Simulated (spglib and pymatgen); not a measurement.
# BaVO3 structure problem

A powder of BaVO3 is trigonal.

Simulated powder pattern, Cu Kα, λ = 1.54184 Å (kinematic, ideal powder, no thermal factors, no anomalous dispersion; the 18 strongest lines at most, above 1 %, up to 2θ = 90°):

| 2θ (°) | I/Imax (%) |
|---|---|
| 23.36 | 30 |
| 28.96 | 77 |
| 30.95 | 100 |
| 35.46 | 18 |
| 38.33 | 12 |
| 39.14 | 27 |
| 42.90 | 50 |
| 47.77 | 14 |
| 50.06 | 9.5 |
| 53.84 | 25 |
| 55.06 | 19 |
| 58.01 | 9.7 |
| 64.51 | 20 |
| 67.19 | 7.9 |
| 69.07 | 10 |
| 72.23 | 12 |
| 77.60 | 7.6 |
| 89.82 | 10 |

Question: What lattice and cell parameters give these lines?

Answer: Centring P, a = 5.778 Å, b = 5.778 Å, c = 11.741 Å, α = 90.00°, β = 90.00°, γ = 120.00°. Lines: 23.36° (1 0 -1 2)+(0 1 -1 2), 28.96° (0 1 -1 3)+(1 0 -1 3), 30.95° (1 1 -2 0), 35.46° (0 1 -1 4)+(1 0 -1 4), 38.33° (0005), 39.14° (0 2 -2 2)+(2 0 -2 2), 42.90° (2 0 -2 3)+(0 2 -2 3), 47.77° (2 0 -2 4)+(0 2 -2 4), 50.06° (1 1 -2 5), 53.84° (1 2 -3 3)+(2 1 -3 3), 55.06° (3 0 -3 0), 58.01° (1 2 -3 4)+(2 1 -3 4), 64.51° (2 2 -4 0), 67.19° (0 2 -2 7)+(2 0 -2 7), 69.07° (2 1 -3 6)+(0 3 -3 5), 72.23° (3 1 -4 3)+(1 3 -4 3), 77.60° (2 2 -4 5), 89.82° (4 1 -5 0). The structure behind the pattern has space group P-3m1 (No. 164); the lines alone need not fix it.

Structure: Materials Project mp-19150, relaxed with DFT. Worked out with spglib and pymatgen to 0.01 Å.
